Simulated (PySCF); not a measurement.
Gas-phase reaction: GeH₂Cl₂ + GeCl₄ = 2 GeCl₃ + H₂

Computed with PySCF and rigid-rotor harmonic-oscillator thermochemistry at 1 bar. † marks an energy on the PBE0/def2-TZVP geometry and frequencies. Open shells (unrestricted): GeCl₃ (multiplicity 2); the rest are closed-shell singlets. B3LYP is the form with VWN-RPA correlation. Ge: all electrons, no relativistic terms. GeCl₃: computed as isolated molecules; such fragments, hydroxides, amides, oligomers or adducts are transient or little studied in the gas. The harmonic model lacks anharmonicity and excited electronic states, which grow with temperature; levels with a mode under 35 cm⁻¹ are left out.

ΔH° and ΔS° at 298 K: B3LYP/def2-TZVP† 190 kJ, 153 J/K; BLYP/def2-TZVP† 157 kJ, 153 J/K; HF/def2-TZVP† 196 kJ, 153 J/K.

With the heat capacities included, give log10 K (1 bar) at 500, 800, 1600, 1800, 2000 K from B3LYP/def2-TZVP†, BLYP/def2-TZVP†, HF/def2-TZVP†.


```json
[
 {"T (K)": "500", "B3LYP/def2-TZVP†": "-11.8", "BLYP/def2-TZVP†": "-8.3", "HF/def2-TZVP†": "-12.5"},
 {"T (K)": "800", "B3LYP/def2-TZVP†": "-4.2", "BLYP/def2-TZVP†": "-2.1", "HF/def2-TZVP†": "-4.7"},
 {"T (K)": "1600", "B3LYP/def2-TZVP†": "1.9", "BLYP/def2-TZVP†": "3.0", "HF/def2-TZVP†": "1.7"},
 {"T (K)": "1800", "B3LYP/def2-TZVP†": "2.6", "BLYP/def2-TZVP†": "3.5", "HF/def2-TZVP†": "2.4"},
 {"T (K)": "2000", "B3LYP/def2-TZVP†": "3.1", "BLYP/def2-TZVP†": "4.0", "HF/def2-TZVP†": "2.9"}
]
```
